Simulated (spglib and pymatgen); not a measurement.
## YInCu structure problem

Space group P-62m (No. 189); a = b = 7.430 Å, c = 3.947 Å, α = β = 90.00°, γ = 120.00°

```
atom  site  symmetry       x       y       z
----  ----  --------  ------  ------  ------
Y       3g       m2m  0.5904  0.5904  0.5000
In      3f       m2m  0.2535  0.2535  0.0000
Cu      2c      -6..  0.3333  0.6667  0.0000
Cu      1b      -62m  0.0000  0.0000  0.5000
```

Compute the powder pattern for Mo Kα radiation (λ = 0.71073 Å).

Simulated powder pattern, Mo Kα, λ = 0.71073 Å (kinematic, ideal powder, no thermal factors, no anomalous dispersion; the 30 strongest lines at most, above 1 %, up to 2θ = 45°):

| 2θ (°) | I/Imax (%) | hkl |
|---|---|---|
| 6.33 | 5.2 | (1 0 -1 0) |
| 10.33 | 5.3 | (0001) |
| 15.10 | 100 | (1 1 -2 1) |
| 16.38 | 81 | (2 0 -2 1) |
| 16.80 | 60 | (2 1 -3 0) |
| 19.07 | 31 | (3 0 -3 0) |
| 19.76 | 33 | (2 1 -3 1) |
| 20.75 | 27 | (0002) |
| 22.97 | 8.4 | (3 1 -4 0) |
| 25.25 | 14 | (3 1 -4 1) |
| 25.53 | 6.8 | (4 0 -4 0) |
| 26.82 | 32 | (2 1 -3 2) |
| 27.60 | 5.9 | (4 0 -4 1) |
| 27.86 | 4.7 | (3 2 -5 0) |
| 28.33 | 19 | (3 0 -3 2) |
| 29.32 | 5.7 | (4 1 -5 0) |
| 29.79 | 35 | (3 2 -5 1) |
| 31.15 | 6.7 | (3 1 -4 2) |
| 31.16 | 6.6 | (4 1 -5 1) |
| 33.12 | 5.9 | (4 0 -4 2) |
| 33.30 | 10 | (1 1 -2 3) |
| 33.77 | 5.0 | (5 0 -5 1) |
| 33.93 | 9.1 | (2 0 -2 3) |
| 35.77 | 4.9 | (2 1 -3 3) |
| 36.19 | 5.4 | (4 1 -5 2) |
| 37.37 | 9.3 | (5 1 -6 1) |
| 40.15 | 5.4 | (4 2 -6 2) |
| 41.77 | 5.9 | (5 2 -7 1) |
| 42.42 | 11 | (3 2 -5 3) |
| 43.82 | 6.2 | (6 1 -7 1) |

Structure: Materials Project mp-1080624, relaxed with DFT. Analysis: spglib and pymatgen, 0.01 Å.
